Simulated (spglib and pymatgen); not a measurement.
Total pair distribution g(r) of the ideal crystal, all pairs weighted alike, broadened by a Gaussian of σ = 0.08 Å:

```json
[
 {"r (Å)": "2.3", "g(r)": "0.00"},
 {"r (Å)": "2.4", "g(r)": "0.07"},
 {"r (Å)": "2.5", "g(r)": "0.70"},
 {"r (Å)": "2.6", "g(r)": "1.56"},
 {"r (Å)": "2.7", "g(r)": "1.27"},
 {"r (Å)": "2.8", "g(r)": "1.01"},
 {"r (Å)": "2.9", "g(r)": "0.66"},
 {"r (Å)": "3.0", "g(r)": "0.87"},
 {"r (Å)": "3.1", "g(r)": "2.11"},
 {"r (Å)": "3.2", "g(r)": "3.41"},
 {"r (Å)": "3.3", "g(r)": "3.23"},
 {"r (Å)": "3.4", "g(r)": "2.67"},
 {"r (Å)": "3.5", "g(r)": "1.01"},
 {"r (Å)": "3.6", "g(r)": "0.17"},
 {"r (Å)": "3.7", "g(r)": "0.25"},
 {"r (Å)": "3.8", "g(r)": "0.79"},
 {"r (Å)": "3.9", "g(r)": "1.25"},
 {"r (Å)": "4.0", "g(r)": "0.53"},
 {"r (Å)": "4.1", "g(r)": "0.60"},
 {"r (Å)": "4.2", "g(r)": "1.17"},
 {"r (Å)": "4.3", "g(r)": "1.00"},
 {"r (Å)": "4.4", "g(r)": "1.23"},
 {"r (Å)": "4.5", "g(r)": "1.22"},
 {"r (Å)": "4.6", "g(r)": "1.10"},
 {"r (Å)": "4.7", "g(r)": "0.81"},
 {"r (Å)": "4.8", "g(r)": "0.34"},
 {"r (Å)": "4.9", "g(r)": "0.40"},
 {"r (Å)": "5.0", "g(r)": "0.19"},
 {"r (Å)": "5.1", "g(r)": "0.02"},
 {"r (Å)": "5.2", "g(r)": "0.02"},
 {"r (Å)": "5.3", "g(r)": "0.29"},
 {"r (Å)": "5.4", "g(r)": "1.11"},
 {"r (Å)": "5.5", "g(r)": "1.28"},
 {"r (Å)": "5.6", "g(r)": "1.05"},
 {"r (Å)": "5.7", "g(r)": "1.18"},
 {"r (Å)": "5.8", "g(r)": "1.32"},
 {"r (Å)": "5.9", "g(r)": "1.59"},
 {"r (Å)": "6.0", "g(r)": "1.65"}
]
```

Problem. Pick the candidate that matches the pair distribution.
(A) LaGa3Pd, I-4m2 (No. 119), a = b = 4.3012 Å, c = 10.6342 Å, α = β = γ = 90.00°
(B) LaGaO3, R-3c, hexagonal axes (No. 167), a = b = 5.5948 Å, c = 13.4604 Å, α = β = 90.00°, γ = 120.00°
(C) LaGa2Rh3, P6/mmm (No. 191), a = b = 5.6768 Å, c = 3.7687 Å, α = β = 90.00°, γ = 120.00°
(D) La3Ga4Cl, I4/mcm (No. 140), a = b = 8.1919 Å, c = 11.4104 Å, α = β = γ = 90.00°

Solution. D, La3Ga4Cl, I4/mcm (No. 140), a = b = 8.1919 Å, c = 11.4104 Å, α = β = γ = 90.00°

Other candidates: LaGa2Rh3, DFT-relaxed, Materials Project mp-1071252; LaGaO3, DFT-relaxed, Materials Project mp-3336; LaGa3Pd, DFT-relaxed, Materials Project mp-1222842.

Coordinates from mp-631194 of the Materials Project (computed, not measured). By spglib and pymatgen, symprec 0.01 Å.
